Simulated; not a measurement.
# Converging the plane-wave cutoff for KPPbS4 (Pnma) in a Python loop

A convergence test: the same geometry at several values of the plane-wave cutoff.

Program: an electronic-structure code. Level of theory: Kohn-Sham DFT, revPBE, PAW, plane waves. Results are calculated unless marked as measured.

## Step 1: The structure

The cell holds 56 atoms: 8 K, 8 P, 8 Pb and 32 S. Cell: a = 17.045 Å, b = 6.660 Å, c = 12.946 Å, α = 90.0°, β = 90.0°, γ = 90.0°. KPPbS4, space group Pnma, entry of the Crystallography Open Database, 1 x 1 x 2 conventional cells; every coordinate displaced by a Gaussian of 0.01 A.

## Step 2: Script and output

ASE makes the structure inside the script; the seeds are typed, so the same atoms come back each time. The 1×2×1 mesh puts more points along the shorter directions, so that along the periodic directions points times cell width come to 12.9 Å or more. A smearing of 0.05 eV is typed, for levels that come near the Fermi level; it changes nothing where a wide gap is open. The highest cutoff serves as the reference; forces are the test that matters for later relaxations, while absolute energies converge more slowly and partly cancel in differences.

File test_settings.py:

```python
import time
import warnings
import numpy as np
from ase.spacegroup import crystal
import dft as az

warnings.simplefilter("ignore", az.DeckWarning)
u = crystal(['K', 'P', 'Pb', 'S', 'S', 'S'], [[0.2908, 0.25, 0.4997], [0.0991, 0.25, 0.2179], [0.0203, 0.25, 0.7139], [0.98, 0.25, 0.1535], [0.124, 0.0034, 0.3939], [0.165, 0.25, 0.9565]],
            spacegroup=62, setting=1, cellpar=[17.045, 6.66, 6.473, 90, 90, 90])
atoms = u.repeat([1, 1, 2])
atoms.rattle(0.01, seed=70166)
atoms.wrap()
print(atoms.get_chemical_formula(), "-", len(atoms), "atoms; cell", atoms.cell.cellpar().round(3))

base = (
    az.Crystal.from_ase(atoms)
    .calculation()
    .functional("revpbe")
    .kpoints(1, 2, 1)
    .occupations("fermi_dirac", width=0.05)
    .forces()
    .band_table()
    .stress()
)

def gap_of(report):
    e = np.concatenate(report["eigenvalues_ev"]); f = np.concatenate(report["occupations"])
    f = f / f.max()  # a half-filled level counts on both sides, so the gap is then zero
    return e[f > 0.3].max(), e[f < 0.7].min()

rows = []
for cutoff in [180, 260, 340, 420, 550]:
    start = time.time()
    try:
        r = base.basis(cutoff).run(threads=4).report
    except az.DftError as error:
        print(cutoff, 'failed:', str(error)[:110])
        continue
    homo, lumo = gap_of(r)
    rows.append((cutoff, r['free_energy_ev'] / len(atoms), np.array(r['forces_ev_ang']), max(lumo - homo, 0), np.trace(r['stress_gpa']) / 3, r['n_iterations'], time.time() - start))
    print(cutoff, f"F = {r['free_energy_ev']:.4f} eV, {r['n_iterations']} iterations, {time.time() - start:.0f} s", flush=True)

ref = rows[-1]
scale = np.sqrt(np.mean(ref[2] ** 2))
print(f"r.m.s. force of the reference: {scale:.3f} eV/A")
print("  cutoff  dE (meV/atom)  dF rms (meV/A)  dF (%)  gap (eV)  P (GPa)  iter  time (s)")
for name, e, f, gap, p, n, t in rows:
    df = np.sqrt(np.mean((f - ref[2]) ** 2))
    print(f"{str(name):>8s} {1000 * (e - ref[1]):14.2f} {1000 * df:15.2f} {100 * df / scale:7.2f} {gap:9.3f} {p:8.2f} {n:5d} {t:9.1f}")
```

On the command line:

```bash
python test_settings.py
```

The log of the run:

```text
K8P8Pb8S32 - 56 atoms; cell [17.045  6.66  12.946 90.    90.    90.   ]
180 F = -142587.6494 eV, 10 iterations, 4 s
260 F = -142706.5818 eV, 10 iterations, 7 s
340 F = -142712.4139 eV, 9 iterations, 9 s
420 F = -142712.5865 eV, 9 iterations, 11 s
550 F = -142712.6036 eV, 9 iterations, 17 s
r.m.s. force of the reference: 0.156 eV/A
  cutoff  dE (meV/atom)  dF rms (meV/A)  dF (%)  gap (eV)  P (GPa)  iter  time (s)
     180        2231.33          127.67   81.91     2.534     3.48    10       4.3
     260         107.53            5.20    3.34     2.341     2.58    10       6.6
     340           3.39            1.08    0.70     2.317     2.58     9       8.6
     420           0.31            0.17    0.11     2.316     2.57     9      11.3
     550           0.00            0.00    0.00     2.316     2.57     9      16.9
```

The job ended after 48 s (4 threads of Intel Xeon Platinum 8488C (Sapphire Rapids), shared host; peak memory 5.8 GiB).

## Step 3: Outcome

```json
{"reference run": "550, 17 s", "r.m.s. force component of the reference": "0.156 eV/Å", "largest r.m.s. force difference": "128 meV/Å (180)", "smallest r.m.s. force difference": "0.174 meV/Å (420)", "energy differences": "0.306 to 2231 meV/atom", "gap on the mesh": "2.32 eV (420) to 2.53 eV (180)", "pressure": "2.57 GPa (550) to 3.48 GPa (180)"}
```

What this shows: The cheapest setting whose forces lie within 1 % of the reference is 340 eV, at 0.51 times the reference's time. Unless the band edges fold onto the sampled k-points, the gap at this level is narrower than the printed one, by up to an eV in wide bands, and a small gap may close. Local and semilocal functionals put gaps too low. The library's default PAW files were made with PBE. Spin–orbit coupling is left out, and it can shift gaps where Pb states form a band edge. Notices that the program raised in these runs, those on memory apart (the script silences some of them): cutoff below recommended.

[Logs are printed without paths, hosts, clocks, repeated set-up lines and the standing remarks that a program may print on its own settings, such as how far it seeks lower states.]

[Hosts, paths, dates, database ids (printed as entryN), source tags and the programs' standing remarks are cut or masked in the printed files.]

[Scripts of this kind were picked in part by their result: those with far moves, changed bonds, near-zero gaps or large misses at database cells are mostly left out.]
